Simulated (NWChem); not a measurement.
System: CH4Cl2OSi; SMILES C[Si](O)(Cl)Cl

```xyz
9

C      1.5755     0.0007     1.3314
Si     0.3534     0.0000    -0.0485
O      1.1671    -0.0003    -1.4787
Cl    -0.8789     1.6549     0.0577
Cl    -0.8786    -1.6550     0.0582
H      2.2116    -0.8950     1.2717
H      1.0609     0.0046     2.3030
H      2.2155     0.8934     1.2668
H      0.6521    -0.0030    -2.2917
```
Atoms are numbered in this order, from 1.

Results from NWChem. Pople sets run with spherical d functions. All runs use the structure optimised with PBE0/def2-SVP.

Taking Hartree-Fock/6-311++G** as the yardstick, which of these has the fewest basis functions while keeping “highest occupied level (eV)” within 0.1 eV of it: Hartree-Fock/6-311G**; Hartree-Fock/STO-3G; Hartree-Fock/6-31G*; Hartree-Fock/3-21G; Hartree-Fock/6-31+G*?

Hartree-Fock/6-31G*.
```csv
level,basis functions,highest occupied level (eV)
Hartree-Fock/STO-3G,41,-10.62
Hartree-Fock/3-21G,65,-12.73
Hartree-Fock/6-31G*,90,-12.43
Hartree-Fock/6-31+G*,110,-12.47
Hartree-Fock/6-311G**,138,-12.51
Hartree-Fock/6-311++G**,162,-12.47
```

The yardstick is one finite set, not the basis-set limit.
